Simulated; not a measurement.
DFT, LDA, plane waves, the program's default PAW files: Sr(POs)2, supercell, atoms displaced (from the phase in space group 139, mp-569310) (P8Sr4Os8), 20 atoms. Basis and mesh were picked for this test and aren't claimed converged.

```
Property                                                            Value
------------------------------  -----------------------------------------
cell                            12.76, 6.38, 12.76 Å; 142.9, 142.9, 53.5°
distance to the nearest atom                               2.26 to 3.31 Å
task                                                         single point
k mesh                                                              2×4×4
hamiltonian.xc                                                        lda
kind of files                                                         paw
scf.occupations.method                                           gaussian
scf.occupations.width                                             0.05 eV
scf.initial_density.chi_scale                                         0.1
output.forces                                                        true
binding of workers (--pin)                                            off
k-point pools (--kpoint-pools)                                          1
memory maximum (--max-ram)                                           8GiB
accuracy                                                 medium (default)
basis.precision                                            auto (default)
basis.xc_grid                                                 1 (default)
scf.eigensolver.kind                                       auto (default)
scf.convergence.dr2_threshold                       3.75568e-07 (default)
scf.lower_state_search                                    light (default)
k-points after symmetry                                                20
bands at the start                                                    124
electrons                                                             208
plane waves at Γ                                                     7357
cutoff (eV)                                                           420
FFT grid                                                         60×45×60
symmetry operations                                                     1
```

Settings of this run: scf.mixing.algorithm = anderson, scf.mixing.preconditioner = auto, scf.mixing.ndim = 1, scf.algorithm = auto; 4 threads.

| iteration | dr2 (eV) | Hψ |
|---|---|---|
| 1 | 3.02e1 | 12989 |
| 2 | 2.81e0 | 5594 |
| 3 | 1.09e0 | 2456 |
| 4 | 4.89e-1 | 2454 |
| 5 | 2.27e-1 | 2469 |
| 6 | 1.10e-1 | 2362 |
| 7 | 5.49e-2 | 2380 |
| 8 | 2.79e-2 | 2264 |
| 9 | 1.43e-2 | 2255 |
| 10 | 7.45e-3 | 2304 |
| 11 | 3.89e-3 | 2246 |
| 12 | 2.05e-3 | 2247 |
| 13 | 1.08e-3 | 2249 |
| 14 | 5.71e-4 | 2259 |
| 15 | 3.03e-4 | 2252 |
| 16 | 1.62e-4 | 2450 |
| 17 | 8.61e-5 | 2267 |
| 18 | 4.61e-5 | 2255 |
| 19 | 2.47e-5 | 2278 |
| 20 | 1.32e-5 | 2261 |
| 21 | 7.09e-6 | 2270 |
| 22 | 3.82e-6 | 2247 |
| 23 | 2.06e-6 | 2248 |
| 24 | 1.11e-6 | 2257 |
| 25 | 6.00e-7 | 2258 |
| 26 | 3.23e-7 | 6361 |

It converged after 26 SCF iterations.

Question: Which change of one setting makes this cycle converge in far fewer steps?

Answer: Several could match; the one computed here: scf.mixing.ndim = 16 (11 SCF iterations) or scf.mixing.ndim = not set (12 SCF iterations) or scf.mixing.ndim = 4 (12 SCF iterations), all else kept. In that run the program took: scf.eigensolver.kind band_cg, --slots 4. The first change moves the result by: energy under 0.001 meV/atom, forces (largest component) 0.17 meV/Å. Counts are of single runs.

Keys are those of the program.
